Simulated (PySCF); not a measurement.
Gas-phase reaction: 2 GaCl + F → GaCl2 + GaF

Method: PySCF energies (xtb for GFN2) plus ideal-gas RRHO corrections (1 bar). † marks an energy on the PBE0/def2-TZVP geometry and frequencies; other levels use their own. CCSD(T) freezes the core. 6-31G* has spherical d functions here. Open shells (unrestricted): F (multiplicity 2, electronic degeneracy 6), GaCl2 (multiplicity 2); the rest are closed-shell singlets. GFN2 has no spin-polarisation term. Spin-orbit splitting is ignored; it lowers the true energy and changes the entropy of F. B3LYP is the form with VWN-RPA correlation. Ga: all electrons, no relativistic terms. GaCl2: computed as isolated molecules; such fragments, hydroxides, amides, oligomers or adducts are transient or little studied in the gas. CCSD(T) isn't extrapolated to the basis-set limit; its ΔH°(298 K) is -310.9 kJ in def2-SVP and -325.0 kJ in def2-TZVPP. The harmonic model lacks anharmonicity and excited electronic states, which grow with temperature; levels with a mode under 35 cm⁻¹ are left out. Soft modes under 120 cm⁻¹ make the harmonic entropy rough for GaCl2.

| level | ΔE electronic, kJ | ΔH°(298 K), kJ | ΔS°(298 K), J/K | ΔG°(1000 K), kJ |
|---|---|---|---|---|
| B3LYP/6-31G* | -307 | -305 | -110 | -194 |
| CCSD(T)/def2-SVP† | -313 | -311 | -110 | -199 |
| CCSD(T)/def2-TZVPP† | -327 | -325 | -110 | -213 |
| GFN2-xTB | -402 | -401 | -103 | -298 |
| HF/def2-TZVP† | -225 | -223 | -110 | -112 |
| PBE0/def2-TZVP | -327 | -325 | -110 | -213 |
ΔH° is lowest at GFN2-xTB and highest at HF/def2-TZVP†. No reference value is set beside these.
